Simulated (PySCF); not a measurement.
C4H4BrF, SMILES CC(Br)=C=CF. Geometry optimised at r2SCAN-D4/def2-SVP. The structure was generated by enumeration, and PubChem lists no compound with its InChIKey, so it may never have been made.

Task: Give the equilibrium geometry at r2SCAN-D4/def2-SVP (PySCF confirms it by a frequency run) as bond lengths and angles. (An estimate is asked for; the answer gives what the named calculation found.)

Result: 
Atoms: C1 C2 Br3 C4 C5 F6 H7 H8 H9 H10. Bonds (Å): C1–C2 1.494, C1–H7 1.099, C1–H8 1.102, C1–H9 1.102, C2–Br3 1.933, C2–C4 1.308, C4–C5 1.312, C5–F6 1.342, C5–H10 1.097. Angles (°): C2–C1–H7 110.2, C2–C1–H8 110.4, C2–C1–H9 110.3, H7–C1–H8 109.4, H7–C1–H9 109.2, H8–C1–H9 107.3, C1–C2–Br3 113.6, C1–C2–C4 127.7, Br3–C2–C4 118.8, C2–C4–C5 177.6, C4–C5–F6 123.2, C4–C5–H10 124.5, F6–C5–H10 112.3.
Charge 0, spin multiplicity 1.
